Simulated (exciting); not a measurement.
Consider CdS (Hawleyite), space group F-43m.

```cif
data_structure
_symmetry_space_group_name_H-M 'P 1'
_symmetry_Int_Tables_number 1
_cell_length_a 4.1246
_cell_length_b 4.1246
_cell_length_c 4.1246
_cell_angle_alpha 60.000
_cell_angle_beta 60.000
_cell_angle_gamma 60.000
_cell_volume 49.62
loop_
_atom_site_label
_atom_site_type_symbol
_atom_site_fract_x
_atom_site_fract_y
_atom_site_fract_z
_atom_site_occupancy
Cd1 Cd 0.00000 0.00000 0.00000 1
S2 S 0.75000 0.75000 0.75000 1
```

Absorber: atom 1, with 4 S at 2.53 Å (tetrahedral, site symmetry -43m). Method: exciting, all-electron LAPW+lo, PBE, exchange and screened direct term (singlet BSE), 4×4×4 shifted k points, 19 conduction bands, |G+q| up to 3 bohr⁻¹ (2 in the exchange term), full RPA screening with nempty = 42, Lorentzian half width 1.25 eV.

What does the Cd L₃ spectrum look like, and is there a bound core exciton?

Bound core exciton? Undecided on this mesh: the first bright state (over 5 % of the brightest) lies at 0.23 eV from the Kohn–Sham onset and at -0.51 eV from the lowest bare transition of its own mesh. Maxima (height): 3.0 eV (0.80), 10.3 eV (0.97) and 19.5 eV (1.00).

Energy from the Kohn–Sham onset, core level to the lowest empty state found on the meshes used; Im ε in relative units:

```tsv
E (eV)	Im ε
-9.0	0.03
-8.5	0.03
-8.0	0.03
-7.5	0.03
-7.0	0.04
-6.5	0.04
-6.0	0.04
-5.5	0.05
-5.0	0.05
-4.5	0.06
-4.0	0.06
-3.5	0.07
-3.0	0.08
-2.5	0.10
-2.0	0.12
-1.5	0.14
-1.0	0.17
-0.5	0.23
0.0	0.29
0.5	0.38
1.0	0.48
1.5	0.59
2.0	0.70
2.5	0.78
3.0	0.80
3.5	0.80
4.0	0.79
4.5	0.79
5.0	0.80
5.5	0.81
6.0	0.81
6.5	0.81
7.0	0.83
7.5	0.87
8.0	0.92
8.5	0.94
9.0	0.94
9.5	0.95
10.0	0.97
10.5	0.97
11.0	0.95
11.5	0.93
12.0	0.91
12.5	0.89
13.0	0.87
13.5	0.87
14.0	0.86
14.5	0.84
15.0	0.83
15.5	0.82
16.0	0.83
16.5	0.86
17.0	0.91
17.5	0.96
18.0	0.98
18.5	0.99
19.0	0.99
19.5	1.00
20.0	0.99
20.5	0.96
21.0	0.91
```

Binding energies aren't converged on 64 k points, and fine structure above the first lines is partly noise of the mesh. The kernel cutoff is low for a compact core orbital, so the effect of exchange is a lower bound. The zero comes from the unshifted 4×4×4 ground-state mesh; it is exact only where the band minimum lies on that mesh. The conduction states carry no spin here, so the exchange coupling to the spinor core hole is only partly held. This core level is treated alone, with no coupling to its spin–orbit partner. The Kohn–Sham onset, 3467 eV, is no photon energy (tabulated edge of the element: 3538 eV): the scale needs a rigid shift. No quasiparticle correction widens the gap or stretches the bands. Vibrations and energy-dependent lifetimes are left out. The structure is a published determination, not relaxed.

Wall times in the study that this comes from, which may hold more runs than are used here (exciting, PBE, LAPW, CdS, 2 atoms, k-mesh 4×4×4), all on 4 MPI ranks of Arm Neoverse V2, shared host:

| run | empty bands | runs | wall time |
| --- | --- | --- | --- |
| SCF | – | 2 | 12 to 46 s each |
| core-level BSE | 19 | 1 | 7.8 min |

Each time is that of one step. Some steps read the files of earlier runs, which need not all be listed here.

[Banner, clock and machine lines of the logs are left out without a mark of their own.]

[Logs are printed without paths, hosts, clocks, repeated set-up lines and the standing remarks that a program may print on its own settings, such as how far it seeks lower states.]

[Hosts, paths, dates, database ids (printed as entryN), source tags and the programs' standing remarks are cut or masked in the printed files.]
